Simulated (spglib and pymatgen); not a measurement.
MoS2 structure problem

```
MoS2
1.0
    3.18413     0.00000     0.00000
   -1.59206     2.75754     0.00000
    0.00000     0.00000    17.33460
Mo S
1 2
Direct
  0.00000   0.00000   0.00000
  0.33333   0.66667   0.08949
  0.33333   0.66667   0.91051
```

**Question.** Compute the reciprocal basis b1, b2, b3 (a_i·b_j = 2π δ_ij).

**Answer.** rows in 1/Å:
```
1.9733  1.1393  0.0000
0.0000  2.2785  0.0000
0.0000  0.0000  0.3625
```

Zone volume 1.630 Å⁻³.

**Question.** How many irreducible k-points remain of a Γ-centred 18×18×1 mesh, with time reversal?

**Answer.** 37 of 324.

The structure is the DFT-relaxed one (GGA, GGA+U or r2SCAN) of Materials Project entry mp-1023924. By spglib and pymatgen, symprec 0.01 Å.
